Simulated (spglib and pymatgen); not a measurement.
**Cu3(AsO4)2: one structure**

```yaml
crystal:
  lattice:
    - [5.04677, 0.00000, 0.00000]
    - [2.00339, 5.06852, 0.00000]
    - [0.38535, 2.11278, 5.98674]
  atoms:
    - { symbol: Cu, position: [0.00000, 0.00000, 0.00000] }
    - { symbol: Cu, position: [0.26331, 0.19719, 0.32934] }
    - { symbol: Cu, position: [0.73669, 0.80281, 0.67066] }
    - { symbol: As, position: [0.36205, 0.35186, 0.78066] }
    - { symbol: As, position: [0.63795, 0.64814, 0.21934] }
    - { symbol: O, position: [0.62267, 0.87187, 0.36306] }
    - { symbol: O, position: [0.37733, 0.12813, 0.63694] }
    - { symbol: O, position: [0.78203, 0.78711, 0.97672] }
    - { symbol: O, position: [0.21797, 0.21289, 0.02328] }
    - { symbol: O, position: [0.31341, 0.64823, 0.16369] }
    - { symbol: O, position: [0.68659, 0.35177, 0.83631] }
    - { symbol: O, position: [0.14129, 0.67571, 0.63712] }
    - { symbol: O, position: [0.85871, 0.32429, 0.36288] }
```

Q: Give the reciprocal lattice vectors (with 2π) and the volume of the Brillouin zone.

A: rows in 1/Å:
```
 1.2450  -0.4921   0.0935
 0.0000   1.2396  -0.4375
 0.0000   0.0000   1.0495
```

Zone volume 1.620 Å⁻³.

Q: Reduce the Γ-centred 6×6×4 Monkhorst–Pack mesh by symmetry and time reversal: how many points are left?

A: 76 of 144.

Structure: Materials Project mp-21209, relaxed with DFT. Analysis: spglib and pymatgen, 0.01 Å.
